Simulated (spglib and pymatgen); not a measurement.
Film: ZrSbPd, Pnma (No. 62), a = 6.8456 Å, b = 4.3330 Å, c = 7.9853 Å, α = β = γ = 90.00°.

Substrate: Cu, Fm-3m (No. 225), a = b = c = 3.5774 Å, α = β = γ = 90.00°; face (110).

Q: How well do low-index faces of ZrSbPd match Cu (110)? Give a small common cell within about 3 % in length and 1 % in angle.

A: This is not unique; one that fits is lattice matching after Zur and McGill, cells up to 250 Å², about 3 % in length and 1 % in angle, strain as put on the film; geometry alone, chemistry at the interface ignored.

```
film face  film meshes  substrate meshes  area (Å²)  side 1 (Å)  side 2 (Å)  angle (°)  strain 1 (%)  strain 2 (%)
---------  -----------  ----------------  ---------  ----------  ----------  ---------  ------------  ------------
(100)                6                23      208.1       11.86       18.07       76.2          +0.7          -0.6
(010)             none                 –          –           –           –          –             –             –
(001)                8                25      226.2       10.73       21.61       77.3          -2.8          -2.1
(110)             none                 –          –           –           –          –             –             –
```

Cu: Structure: Materials Project mp-30, relaxed with DFT.

Coordinates from mp-22036 of the Materials Project (computed, not measured). Worked out with spglib and pymatgen to 0.01 Å.
